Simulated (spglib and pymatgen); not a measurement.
Space group R-3m, hexagonal axes (No. 166); a = 8.713 Å, b = 8.713 Å, c = 12.604 Å, α = 90.00°, β = 90.00°, γ = 120.00°

```tsv
atom	site	symmetry	x	y	z
Dy	6c	3m	0.0000	0.0000	0.3470
Ga	9d	.2/m	0.5000	0.5000	0.5000
Ga	6c	3m	0.0000	0.0000	0.0999
Cu	18f	.2	0.0000	0.3119	0.0000
Cu	18h	.m	0.0080	0.5040	0.1564
```

Q: List the strongest reflections for Cu Kα radiation (λ = 1.54184 Å).

A: Simulated powder pattern, Cu Kα, λ = 1.54184 Å (kinematic, ideal powder, no thermal factors, no anomalous dispersion; the 30 strongest lines at most, above 1 %, up to 2θ = 90°):

```csv
2θ (°),d (Å),I/Imax (%),hkl
24.63,3.614,3.4,(0 2 -2 1)
29.54,3.024,25,(1 1 -2 3)
30.75,2.908,13,(1 0 -1 4)
34.52,2.598,4.2,(1 2 -3 2)
35.70,2.515,44,(3 0 -3 0)
37.18,2.418,23,(0 2 -2 4)
41.45,2.178,56,(2 2 -4 0)
41.86,2.158,100,(0 3 -3 3)+(3 0 -3 3)
42.76,2.115,19,(2 1 -3 4)
43.06,2.101,28,(0006)
43.16,2.096,8.5,(2 0 -2 5)
46.99,1.934,28,(2 2 -4 3)
48.09,1.892,4.8,(1 1 -2 6)
52.23,1.751,4.3,(1 0 -1 7)
52.49,1.743,4.7,(1 3 -4 4)
57.13,1.612,6.4,(3 0 -3 6)+(0 3 -3 6)
60.38,1.533,8.0,(4 1 -5 3)+(1 4 -5 3)
60.84,1.523,6.4,(2 1 -3 7)
61.08,1.517,7.0,(3 2 -5 4)
61.31,1.512,13,(2 2 -4 6)
64.13,1.452,6.8,(3 3 -6 0)
68.34,1.373,19,(3 3 -6 3)
69.00,1.361,3.7,(0 5 -5 4)
70.65,1.333,3.2,(1 1 -2 9)
72.80,1.299,4.5,(2 4 -6 4)
75.61,1.258,21,(6 0 -6 0)
76.31,1.248,5.5,(3 2 -5 7)
76.52,1.245,4.4,(5 1 -6 4)
78.11,1.224,17,(0 3 -3 9)+(3 0 -3 9)
83.19,1.161,3.6,(2 5 -7 3)+(5 2 -7 3)
```

Structure: Materials Project mp-1189362, relaxed with DFT. Analysis: spglib and pymatgen, 0.01 Å.
